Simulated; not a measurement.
# CeSnO3 (model cell, started as cubic perovskite with Ce in the octahedra): phonons and vibrational spectra

Wanted: phonon frequencies of CeSnO3 (model cell, started as cubic perovskite with Ce in the octahedra) and what follows from them.

Program: an electronic-structure code. Level of theory: DFT PBEsol, scalar-relativistic, plane waves, PAW; PAW set soft_1. Results are calculated unless marked as measured.

The structure was built from a prototype and need not be the compound's stable phase.

**1. Starting point**

It takes space group Pm-3m (No. 221, cubic). The conventional cell has a = 4.449 Å, b = 4.449 Å, c = 4.449 Å, α = 90.00°, β = 90.00°, γ = 90.00°. Nearest to Sn lie 12 O at 3.15 Å. Ce has 6 O at 2.22 Å nearest. Nearest to O lie 2 Ce at 2.22 Å. Farther neighbours and most contacts between anions are not listed.

**2. Relaxation**

The cell and atoms are relaxed, since residual forces and stress would shift the frequencies.

input.yaml

```yaml
crystal:
  lattice:
    - [4.4492, 0.0, 0.0]
    - [0.0, 4.4492, 0.0]
    - [0.0, 0.0, 4.4492]
  atoms:
    - { symbol: Sn, position: [0.0, 0.0, 0.0] }
    - { symbol: Ce, position: [0.5, 0.5, 0.5] }
    - { symbol: O, position: [0.5, 0.5, 0.0] }
    - { symbol: O, position: [0.5, 0.0, 0.5] }
    - { symbol: O, position: [0.0, 0.5, 0.5] }
kpoints:
  mp_grid: { grid: [6, 6, 6] }
hamiltonian:
  xc: pbesol
  pseudopotentials: { kind: paw, paw: { folder: soft_1 }, xc_functional: pbe }
scf:
  occupations: { method: gaussian, width: 0.02 }
output:
  forces: true
  stress: true
  eigenvalues: true
relax:
  adjacent_minimum: "off"
  f_tol: 0.005
  max_steps: 80
  cell: { stress_tol: 0.05 }
```

On the command line:

```console
> dft run input.yaml --threads 8 --pin off --max-ram 16384MiB --backend cpu --events-out ev --progress --plain --runs-dir out
```

Numbers of over 12 decimals in the logs are rounded to 6 here.

Log:

```text
band count auto-derived: 32 (N_el = 44.0; filled up to band 22; 27 by the electrons, moments and atoms)
Engine: dft, x86_64-unknown-linux-gnu
Pseudopotentials: kind: paw
Pseudopotential: Sn, paw, valence charge 14, recommended cutoff 420 eV (normal), soft_1/Sn.paw
Pseudopotential: Ce, paw, valence charge 12, recommended cutoff 420 eV (normal), soft_1/Ce.paw
Pseudopotential: O, paw, valence charge 6, recommended cutoff 420 eV (normal), soft_1/O.paw
Functional definition: PBEsol
  exchange = pbesol_x
  correlation = pbesol_c
Crystal: 5 atoms, lattice volume = 88.074 Å³
Basis set: ecut = 420 eV, 1743 PW (Γ), exchange–correlation on 60×60×60 points (8 copies of the dense FFT grid, shifted against one another)
Bands: 32, of which v1, the nominal top of the filled ones, is band 22 counted from 1 (21 counted from 0)
Symmetry: 48 space group operations
Space group: Pm-3m (ITA 221), of the structure as read, at distance tolerance 4.4e-5 Å
k-points: 20 of 216
Non-local potential: Sn, projectors of the file, l = 0: 2, l = 1: 2, l = 2: 2, l = 3: 1
Non-local potential: Ce, projectors of the file, l = 0: 3, l = 1: 2, l = 2: 2, l = 3: 3
Non-local potential: O, projectors of the file, l = 0: 2, l = 1: 2, l = 2: 1
PAW form: soft (Blöchl's): semilocal exchange-correlation on the pseudo side does not see the compensation charge
PAW frozen core: Sn, regenerated for the run's functional, and the local potential with it (the file was generated under x = pbe(κ = 0.804, μ = 0.219515), c = pbe(β = 0.066725))
PAW frozen core: Ce, regenerated for the run's functional, and the local potential with it (the file was generated under x = pbe(κ = 0.804, μ = 0.219515), c = pbe(β = 0.066725))
PAW frozen core: O, regenerated for the run's functional, and the local potential with it (the file was generated under x = pbe(κ = 0.804, μ = 0.219515), c = pbe(β = 0.066725))
PAW one-centre angular grid: Sn, 590 points (default); XC on 64 Gauss nodes
PAW one-centre angular grid: Ce, 590 points (default); XC on 64 Gauss nodes
PAW one-centre angular grid: O, 110 points (default); XC on 64 Gauss nodes
Initial density: superposition of atomic densities (chi_scale 0.1, normalization cell, long waves kept (reshape's long-wave potential 0.00 eV rms))
Initial wavefunctions: pseudopotential atomic-orbital guess
Functional: x = pbesol(κ = 0.804, μ = 0.123457), c = pbesol(β = 0.046)
SCF iter   1: F=—  HF=-14122.583039 eV  |F-HF|=—  |Δ(HF+E_count)|=         —  Δρ=1.13e-1  dr2=1.99e1  ethr=3.10e-3  ⟨swp⟩=6.0  Hψ=2361  notcnv=0
preconditioner: auto → Resta (q_TF=auto, 2.430 Å⁻¹)  ε∞=5.3  [insulator: Δε(μ)=0.629 eV  Ē_g=12.359 eV  σ=0.020 eV  W_gap=1.00  n_scr=18 (ndim 8)  ℏωp=25.6 eV  f_vac=0.000  D(μ)=0.00/eV (n_scr^D=0)  ε∞_Penn≈5.3]
SCF iter   2: F=—  HF=-14121.255611 eV  |F-HF|=—  |Δ(HF+E_count)|=    1.33e0  Δρ=6.45e-2  dr2=7.26e0  ethr=3.10e-3  ⟨swp⟩=2.1  Hψ=953  notcnv=0  defer=55
SCF iter   3: F=—  HF=-14120.275196 eV  |F-HF|=—  |Δ(HF+E_count)|=   9.80e-1  Δρ=3.15e-2  dr2=1.12e0  ethr=3.10e-3  ⟨swp⟩=3.1  Hψ=1156  notcnv=0  defer=54
SCF iter   4: F=—  HF=-14120.177762 eV  |F-HF|=—  |Δ(HF+E_count)|=   9.74e-2  Δρ=1.81e-2  dr2=3.19e-1  ethr=2.54e-3  ⟨swp⟩=2.5  Hψ=946  notcnv=0  defer=57
SCF iter   5: F=—  HF=-14120.138136 eV  |F-HF|=—  |Δ(HF+E_count)|=   3.96e-2  Δρ=1.38e-3  dr2=2.43e-3  ethr=7.26e-4  ⟨swp⟩=3.0  Hψ=842  notcnv=0  defer=61
SCF iter   6: F=—  HF=-14120.137773 eV  |F-HF|=—  |Δ(HF+E_count)|=   3.63e-4  Δρ=4.00e-4  dr2=1.69e-4  ethr=5.52e-6  ⟨swp⟩=2.6  Hψ=1033  notcnv=0  defer=64
SCF iter   7: F=—  HF=-14120.137753 eV  |F-HF|=—  |Δ(HF+E_count)|=   1.97e-5  Δρ=1.78e-4  dr2=3.23e-5  ethr=3.85e-7  ⟨swp⟩=2.4  Hψ=912  notcnv=0  defer=64
SCF iter   8: F=—  HF=-14120.137550 eV  |F-HF|=—  |Δ(HF+E_count)|=   2.03e-4  Δρ=4.75e-5  dr2=2.39e-6  ethr=7.33e-8  ⟨swp⟩=1.1  Hψ=636  notcnv=0  defer=64
SCF iter   9: F=-14120.137550 eV  HF=-14120.137550 eV  |F-HF|=2.75e-8  |Δ(HF+E_count)|=   7.57e-8  Δρ=6.63e-6  dr2=4.56e-8  ethr=2.27e-10  ⟨swp⟩=10.1  Hψ=3223  notcnv=0
SCF 1 converged in 9 iterations: F = -14120.137550 eV  dr2 = 4.56e-8
  greatest PAW one-centre occupation: 0.993 electrons in one spin orbital (limit 2), on the Sn atom at site 0 (counted from 0), in its partial waves of l = 2
relax step   1: F+E_penalty+E_count = -14120.13755032 eV  Δ(F+E_penalty+E_count) = +0.000e0 eV  max|allowed force component| = 1.783e-29 eV/Å  Δτ_max = 0.0000 Å  P = -6.238 GPa  Ω = 88.074 Å³  (9 SCF iters, dr2 threshold 1.00e-7 eV, accepted)
Crystal: 5 atoms, lattice volume = 80.079 Å³
Basis set: ecut = 420 eV, 1551 PW (Γ), exchange–correlation on 60×60×60 points (8 copies of the dense FFT grid, shifted against one another)
Initial density: handed on by an earlier stage of this run
Initial wavefunctions: those handed on with the density
iter 1 solved again at ethr=2.38e-4 eV; its pass at ethr=3.10e-3 eV (dr2=1.05e-1 eV) is discarded
SCF iter   1: F=—  HF=-14120.225220 eV  |F-HF|=—  |Δ(HF+E_count)|=         —  Δρ=9.28e-3  dr2=1.04e-1  ethr=2.38e-4  ⟨swp⟩=1.6  Hψ=3323  notcnv=0
preconditioner: auto → Resta (q_TF=auto, 2.469 Å⁻¹)  ε∞=4.8  [insulator: Δε(μ)=1.370 eV  Ē_g=13.709 eV  σ=0.020 eV  W_gap=1.00  n_scr=18 (ndim 8)  ℏωp=26.9 eV  f_vac=0.000  D(μ)=0.00/eV (n_scr^D=0)  ε∞_Penn≈4.8]
SCF iter   2: F=—  HF=-14120.204953 eV  |F-HF|=—  |Δ(HF+E_count)|=   2.03e-2  Δρ=4.39e-3  dr2=3.67e-2  ethr=2.36e-4  ⟨swp⟩=2.0  Hψ=839  notcnv=0
SCF iter   3: F=—  HF=-14120.194838 eV  |F-HF|=—  |Δ(HF+E_count)|=   1.01e-2  Δρ=1.07e-3  dr2=2.41e-3  ethr=8.35e-5  ⟨swp⟩=2.3  Hψ=1023  notcnv=0
SCF iter   4: F=—  HF=-14120.194311 eV  |F-HF|=—  |Δ(HF+E_count)|=   5.27e-4  Δρ=1.98e-4  dr2=2.27e-5  ethr=5.49e-6  ⟨swp⟩=2.6  Hψ=1158  notcnv=0  defer=6
SCF iter   5: F=—  HF=-14120.194205 eV  |F-HF|=—  |Δ(HF+E_count)|=   1.06e-4  Δρ=3.86e-5  dr2=1.08e-6  ethr=5.16e-8  ⟨swp⟩=2.6  Hψ=948  notcnv=0  defer=6
SCF iter   6: F=-14120.194205 eV  HF=-14120.194205 eV  |F-HF|=1.59e-9  |Δ(HF+E_count)|=   4.35e-7  Δρ=1.26e-5  dr2=1.28e-7  ethr=1.14e-9  ⟨swp⟩=7.7  Hψ=2970  notcnv=0
SCF 2 converged in 6 iterations: F = -14120.194205 eV  dr2 = 1.28e-7
relax step   2: F+E_penalty+E_count = -14120.19420514 eV  Δ(F+E_penalty+E_count) = -5.665e-2 eV  max|allowed force component| = 3.754e-30 eV/Å  Δτ_max = 0.0000 Å  P = +5.453 GPa  Ω = 80.079 Å³  energy of the carried Pulay correction = +1.361e-2 eV  (6 SCF iters, dr2 threshold 5.00e-7 eV, accepted)
Crystal: 5 atoms, lattice volume = 83.619 Å³
Basis set: ecut = 420 eV, 1647 PW (Γ), exchange–correlation on 60×60×60 points (8 copies of the dense FFT grid, shifted against one another)
iter 1 solved again at ethr=6.24e-5 eV; its pass at ethr=3.10e-3 eV (dr2=2.75e-2 eV) is discarded
SCF iter   1: F=—  HF=-14120.248937 eV  |F-HF|=—  |Δ(HF+E_count)|=         —  Δρ=4.56e-3  dr2=2.71e-2  ethr=6.24e-5  ⟨swp⟩=1.6  Hψ=3275  notcnv=0
preconditioner: auto → Resta (q_TF=auto, 2.451 Å⁻¹)  ε∞=4.7  [insulator: Δε(μ)=1.056 eV  Ē_g=13.608 eV  σ=0.020 eV  W_gap=1.00  n_scr=18 (ndim 8)  ℏωp=26.3 eV  f_vac=0.001  D(μ)=0.00/eV (n_scr^D=0)  ε∞_Penn≈4.7]
SCF iter   2: F=—  HF=-14120.243927 eV  |F-HF|=—  |Δ(HF+E_count)|=   5.01e-3  Δρ=2.14e-3  dr2=9.34e-3  ethr=6.17e-5  ⟨swp⟩=2.0  Hψ=839  notcnv=0
SCF iter   3: F=—  HF=-14120.241513 eV  |F-HF|=—  |Δ(HF+E_count)|=   2.41e-3  Δρ=5.09e-4  dr2=5.83e-4  ethr=2.12e-5  ⟨swp⟩=2.3  Hψ=1014  notcnv=0
SCF iter   4: F=—  HF=-14120.241388 eV  |F-HF|=—  |Δ(HF+E_count)|=   1.24e-4  Δρ=8.91e-5  dr2=6.44e-6  ethr=1.33e-6  ⟨swp⟩=2.6  Hψ=941  notcnv=0
SCF iter   5: F=—  HF=-14120.241230 eV  |F-HF|=—  |Δ(HF+E_count)|=   1.59e-4  Δρ=2.21e-5  dr2=3.94e-7  ethr=1.14e-9  ⟨swp⟩=5.0  Hψ=3258  notcnv=0
SCF iter   6: F=-14120.241230 eV  HF=-14120.241230 eV  |F-HF|=1.02e-9  |Δ(HF+E_count)|=   1.06e-7  Δρ=6.50e-6  dr2=3.32e-8  ethr=8.96e-10  ⟨swp⟩=2.9  Hψ=2191  notcnv=0
SCF 3 converged in 6 iterations: F = -14120.241230 eV  dr2 = 3.32e-8
relax step   3: F+E_penalty+E_count = -14120.24122976 eV  Δ(F+E_penalty+E_count) = -4.702e-2 eV  max|allowed force component| = 5.175e-29 eV/Å  Δτ_max = 0.0000 Å  P = -0.426 GPa  Ω = 83.619 Å³  energy of the carried Pulay correction = +7.425e-3 eV  (6 SCF iters, dr2 threshold 5.00e-7 eV, accepted)
[...]
relax step   4: F+E_penalty+E_count = -14120.24206368 eV  Δ(F+E_penalty+E_count) = -8.339e-4 eV  max|allowed force component| = 4.944e-30 eV/Å  Δτ_max = 0.0000 Å  P = -0.025 GPa  Ω = 83.352 Å³  energy of the carried Pulay correction = +7.882e-3 eV  (6 SCF iters, dr2 threshold 4.53e-7 eV, accepted)
[...]
relax step   5: F+E_penalty+E_count = -14120.23627961 eV  Δ(F+E_penalty+E_count) = +5.784e-3 eV  max|allowed force component| = 6.700e-30 eV/Å  Δτ_max = 0.0000 Å  P = -0.164 GPa  Ω = 83.352 Å³  stress off target by 1.64e-1 GPa  SCF on the basis re-selected at this cell (its energy is not comparable with the rows above)  (6 SCF iters)
[...]
relax step   6: F+E_penalty+E_count = -14120.23651839 eV  Δ(F+E_penalty+E_count) = -2.388e-4 eV  max|allowed force component| = 2.598e-29 eV/Å  Δτ_max = 0.0000 Å  P = -0.002 GPa  Ω = 83.246 Å³  energy of the carried Pulay correction = +1.837e-4 eV  (6 SCF iters, dr2 threshold 6.68e-8 eV, accepted)
iter 1 solved again at ethr=8.15e-8 eV; its pass at ethr=3.10e-3 eV (dr2=3.58e-5 eV) is discarded
SCF iter   1: F=—  HF=-14120.236442 eV  |F-HF|=—  |Δ(HF+E_count)|=         —  Δρ=1.04e-5  dr2=1.68e-8  ethr=8.15e-8  ⟨swp⟩=3.8  Hψ=4511  notcnv=0
preconditioner: auto → Resta (q_TF=auto, 2.453 Å⁻¹)  ε∞=4.8  [insulator: Δε(μ)=1.189 eV  Ē_g=13.581 eV  σ=0.020 eV  W_gap=1.00  n_scr=18 (ndim 8)  ℏωp=26.4 eV  f_vac=0.000  D(μ)=0.00/eV (n_scr^D=0)  ε∞_Penn≈4.8]
SCF iter   2: F=—  HF=-14120.236283 eV  |F-HF|=—  |Δ(HF+E_count)|=   1.59e-4  Δρ=5.29e-6  dr2=4.08e-9  ethr=3.81e-11  ⟨swp⟩=3.2  Hψ=1320  notcnv=0
SCF iter   3: F=—  HF=-14120.236283 eV  |F-HF|=—  |Δ(HF+E_count)|=   3.72e-9  Δρ=2.44e-6  dr2=8.51e-10  ethr=9.28e-12  ⟨swp⟩=2.0  Hψ=960  notcnv=0
iter 4 did not close the SCF: its close was put off for the readings that it lacked (scf_convergence_deferred on its scf_iter line)
SCF iter   4: F=-14120.236283 eV  HF=-14120.236283 eV  |F-HF|=1.82e-11  |Δ(HF+E_count)|=   1.23e-9  Δρ=3.48e-7  dr2=4.18e-11  ethr=1.93e-12  ⟨swp⟩=2.1  Hψ=1083  notcnv=0
iter 5 did not close the SCF: its close was put off for the readings that it lacked (scf_convergence_deferred on its scf_iter line)
SCF iter   5: F=-14120.236283 eV  HF=-14120.236283 eV  |F-HF|=3.64e-12  |Δ(HF+E_count)|=  3.64e-12  Δρ=1.03e-7  dr2=5.59e-12  ethr=1.00e-12  ⟨swp⟩=1.0  Hψ=640  notcnv=0
iter 6 did not close the SCF: its close was put off for the readings that it lacked (scf_convergence_deferred on its scf_iter line)
SCF iter   6: F=-14120.236283 eV  HF=-14120.236283 eV  |F-HF|=1.82e-12  |Δ(HF+E_count)|=  5.46e-12  Δρ=4.50e-8  dr2=1.01e-12  ethr=1.00e-12  ⟨swp⟩=1.0  Hψ=640  notcnv=0
iter 7 did not close the SCF: its close was put off for the readings that it lacked (scf_convergence_deferred on its scf_iter line)
SCF iter   7: F=-14120.236283 eV  HF=-14120.236283 eV  |F-HF|=5.46e-12  |Δ(HF+E_count)|=  1.82e-12  Δρ=1.77e-8  dr2=1.23e-13  ethr=1.00e-12  ⟨swp⟩=1.0  Hψ=640  notcnv=0
SCF iter   8: F=-14120.236283 eV  HF=-14120.236283 eV  |F-HF|=3.64e-12  |Δ(HF+E_count)|=  3.64e-12  Δρ=5.31e-9  dr2=8.85e-15  ethr=1.00e-12  ⟨swp⟩=1.0  Hψ=1360  notcnv=0
SCF 7 converged in 8 iterations: F = -14120.236283 eV  dr2 = 8.85e-15
relax step   7: F+E_penalty+E_count = -14120.23628291 eV  Δ(F+E_penalty+E_count) = +2.355e-4 eV  max|allowed force component| = 3.050e-29 eV/Å  Δτ_max = 0.0000 Å  P = -0.005 GPa  Ω = 83.246 Å³  stress off target by 5.01e-3 GPa  SCF on the basis re-selected at this cell (its energy is not comparable with the rows above)  (8 SCF iters)
basis re-selected at this cell: Δ(F+E_penalty+E_count) = +2.355e-4 eV, ΔP = -0.003 GPa vs the last step (what re-selecting the basis moved, of the pressure what is left beyond the Pulay correction that the steps carried, after the strain that the cell walked since its last selection, with what the two solves' SCF thresholds leave and, on support functions, any second-order correction that the steps lacked; it is no m [...]
SCF converged after 8 iterations
Free energy (F): -14120.236283 eV
Harris-Foulkes:  -14120.236283 eV  (|F-HF|=3.64e-12)
Internal energy: -14120.236283 eV  (E = F + TS)
E sigma→0 (E₀):  -14120.236283 eV
Fermi energy:    8.869852 eV
--- Per-component energies (eV) ---
  E_band       = -140.461747
  E_kinetic    = 908.303183
  E_local      = -2409.014789  (includes V_loc(G=0)·N_el)
  E_nonlocal   = 404.577250
  E_hartree    = 1006.039433
  E_xc         = -483.599369
  E_vxc        = -525.158926  (∫ρ·V_xc dr)
  E_paw        = -10246.976646  (= ΣΔE_a)
  E_vpaw       = -531.249816  (= ΣTr[D̂ρ^β])
  E_aug_tail   = 0.002485  (compensation charges beyond the density's cutoff)
  E_ewald      = -3300.184383
  E_core_change = 0.616553  (= ΣΔE_core)
  E_smearing   = -0.000000  (= −TS)
  E_closure    = 0.000000  (closes the sum)
  Σ components = -14120.236283   (vs F -14120.236283, Δ=0.00e0)
--- Forces (eV/Å), atoms counted from 1 ---
  atom   1  Sn     0.00000000    -0.00000000    -0.00000000
  atom   2  Ce    -0.00000000    -0.00000000    -0.00000000
  atom   3  O      0.00000000     0.00000000     0.00000000
  atom   4  O      0.00000000     0.00000000     0.00000000
  atom   5  O      0.00000000    -0.00000000     0.00000000
  max |Σ_I F_I| component: 3.05e-29 eV/Å
--- Stress (GPa, compression-positive) ---
       -0.005014       0.000000      -0.000000
        0.000000      -0.005014       0.000000
       -0.000000       0.000000      -0.005014
  P = ⅓ Tr σ = -0.0050 GPa (-0.050 kbar)
--- Band table (eV; the first three rows and the last of 20) ---
  k-point 0: bands = [... 18 lower, 6.7824, 8.2756, 8.2756, 8.2756, 10.9044, 11.4134, 11.4134, 11.4134, ... 6 higher]
  k-point 1: bands = [... 18 lower, 6.7108, 7.6033, 8.2615, 8.2615, 10.8975, 11.3128, 11.3128, 11.4111, ... 6 higher]
  k-point 2: bands = [... 18 lower, 6.6483, 7.2464, 8.2582, 8.2582, 10.3361, 10.8840, 11.1891, 11.1891, ... 6 higher]
  k-point 19: bands = [... 18 lower, 6.3965, 7.8135, 7.8135, 7.8135, 10.9338, 10.9338, 10.9338, 10.9374, ... 6 higher]
--- Relaxed structure (5 steps of the walk, 5 accepted, 2 SCFs on fresh bases) ---
  F+E_penalty+E_count = -14120.23628291 eV   max|allowed force component| = 3.050e-29 eV/Å   (the final SCF, on the basis selected at the relaxed cell)
  cell:  # Å, volume = 83.2462 Å³
    - [4.366379, 0, 0]
    - [0, 4.366379, 0]
    - [0, 0, 4.366379]
  atoms:
    - { symbol: Sn, position: [0, 0, 0] }
    - { symbol: Ce, position: [0.500000, 0.500000, 0.500000] }
    - { symbol: O, position: [0.500000, 0.500000, 0] }
    - { symbol: O, position: [0.500000, 0, 0.500000] }
    - { symbol: O, position: [0, 0.500000, 0.500000] }
```

Run time: 4 s. Hardware: 8 threads of Intel Xeon 6975P-C (Granite Rapids), shared host; peak memory 0.56 GiB.

Step by step:

| step | energy less that of the first step (eV) | largest force component (eV/Å) | pressure (GPa) | volume (Å³) |
| --- | --- | --- | --- | --- |
| 1 | 0.0000 | 0.0000 | -6.24 | 88.07 |
| 2 | -0.0567 | 0.0000 | 5.45 | 80.08 |
| 3 | -0.1037 | 0.0000 | -0.43 | 83.62 |
| 4 | -0.1045 | 0.0000 | -0.03 | 83.35 |
| 5* | -0.0987 | 0.0000 | -0.16 | 83.35 |
| 6 | -0.0990 | 0.0000 | 0.00 | 83.25 |
| 7* | -0.0987 | 0.0000 | -0.01 | 83.25 |

Relaxation steps marked * repeat the geometry before them on a plane-wave basis chosen anew for their cell, so energy and pressure can jump there.

The run keeps the 48 symmetry operations that it works with, so distortions that break them were not tested.

| conventional cell, symmetrised | before | after | change |
| --- | --- | --- | --- |
| a (Å) | 4.449 | 4.366 | -1.9 % |
| b (Å) | 4.449 | 4.366 | -1.9 % |
| c (Å) | 4.449 | 4.366 | -1.9 % |
| volume (Å³/atom) | 17.61 | 16.65 | -5.5 % |

The relaxed structure:

```xyz
5
Lattice="4.3664 0.0000 0.0000 0.0000 4.3664 0.0000 0.0000 0.0000 4.3664" Properties=species:S:1:pos:R:3 pbc="T T T"
Sn    0.0000    0.0000    0.0000
Ce    2.1832    2.1832    2.1832
O     2.1832    2.1832    0.0000
O     2.1832    0.0000    2.1832
O     0.0000    2.1832    2.1832
```

Numbers from this step:

| Property | Result |
| --- | --- |
| pressure | -0.005014 GPa |
| gap on the k-mesh | 1.189 eV |
| volume per atom | 16.65 Å³ |
| direct gap on mesh | 1.198 eV |

In this step the volume went from 17.61 to 16.65 Å³/atom.

**3. Relaxing to small forces for the phonons, k-mesh 8×8×8**

Phonons need a cell at rest on their own settings, so the relaxation is repeated with tight tolerances on forces and stress on the k mesh and occupations of the first response run.

input.yaml, the sections that differ from step 2:

```yaml
crystal:
  lattice:
    - [4.366378742, 0.0, 0.0]
    - [0.0, 4.366378742, 0.0]
    - [0.0, 0.0, 4.366378742]
  atoms:
    - { symbol: Sn, position: [0.0, 0.0, 0.0] }
    - { symbol: Ce, position: [0.5, 0.5, 0.5] }
    - { symbol: O, position: [0.5, 0.5, 0.0] }
    - { symbol: O, position: [0.5, 0.0, 0.5] }
    - { symbol: O, position: [0.0, 0.5, 0.5] }
kpoints:
  mp_grid: { grid: [8, 8, 8] }
scf:
  occupations: { method: fixed }
relax:
  adjacent_minimum: "off"
  f_tol: 0.001
  max_steps: 60
  cell: { stress_tol: 0.01 }
# hamiltonian, output: as in step 2
```

Log:

```text
[...]
Crystal: 5 atoms, lattice volume = 83.246 Å³
Basis set: ecut = 420 eV, 1647 PW (Γ), exchange–correlation on 60×60×60 points (8 copies of the dense FFT grid, shifted against one another)
Bands: 27, of which v1, the nominal top of the filled ones, is band 22 counted from 1 (21 counted from 0)
Symmetry: 48 space group operations
[...]
k-points: 35 of 512
[...]
--- Relaxed structure (1 steps of the walk, 1 accepted, 1 SCFs on fresh bases) ---
[...]
cell:  # Å, volume = 83.2462 Å³
    - [4.366378742, 0.0, 0.0]
    - [0.0, 4.366378742, 0.0]
    - [0.0, 0.0, 4.366378742]
  atoms:
    - { symbol: Sn, position: [0.0, 0.0, 0.0] }
    - { symbol: Ce, position: [0.5, 0.5, 0.5] }
    - { symbol: O, position: [0.5, 0.5, 0.0] }
    - { symbol: O, position: [0.5, 0.0, 0.5] }
    - { symbol: O, position: [0.0, 0.5, 0.5] }
[key lines of the parts left out:]
SCF converged after 6 iterations
Free energy (F): -14120.236658 eV
Fermi energy:    8.275313 eV
P = ⅓ Tr σ = -0.0074 GPa (-0.074 kbar)
```

Wall time 1.8 s (8 threads); peak memory 0.58 GiB; 9.1 s of CPU time.

Little changed from the start: no atom moved by 0.005 Å and no cell edge by 0.1 %.

Numbers from this step:

```
pressure : -0.007439 GPa
```

The forces vanish by symmetry and the pressure is -0.007 GPa, within the tolerances set. The cell now holds 16.65 Å³/atom.

(Part 1 of 3 ends here.)

[Logs are printed without paths, hosts, clocks, repeated set-up lines and the standing remarks that a program may print on its own settings, such as how far it seeks lower states.]

[Hosts, paths, dates, database ids (printed as entryN), source tags and the programs' standing remarks are cut or masked in the printed files.]
